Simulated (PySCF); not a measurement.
Gas-phase reaction: 2 SiF(OH)₃ → SiF₂(OH)₂ + SiO + 2 OH + H₂O

Computed with PySCF and rigid-rotor harmonic-oscillator thermochemistry at 1 bar. † marks an energy on the PBE0/def2-TZVP geometry and frequencies; other levels use their own. CCSD(T) freezes the core. Open shells (unrestricted): OH (multiplicity 2); the rest are closed-shell singlets. Spin-orbit splitting is ignored; it lowers the true energy and changes the entropy of OH. SiF(OH)₃, SiF₂(OH)₂: computed as isolated molecules; such fragments, hydroxides, amides, oligomers or adducts are transient or little studied in the gas. CCSD(T) isn't extrapolated to the basis-set limit. Warning, large T1 diagnostic: SiO (CCSD(T)/def2-TZVPP†).

| level | ΔH°(298 K), kJ |
|---|---|
| CCSD(T)/def2-TZVPP† | 1055 |
| M06-2X/def2-TZVP† | ? |
| PBE/def2-TZVP† | ? |
| PBE0/def2-QZVP† | ? |
| PBE0/def2-TZVP | 1066 |
| LDA/def2-TZVP† | 1249 |
| ωB97X-V/def2-TZVP† | 1085 |

Task: What belongs in the gaps?

Result: 
- M06-2X/def2-TZVP†, ΔH°(298 K), kJ: 1117
- PBE/def2-TZVP†, ΔH°(298 K), kJ: 1048
- PBE0/def2-QZVP†, ΔH°(298 K), kJ: 1064
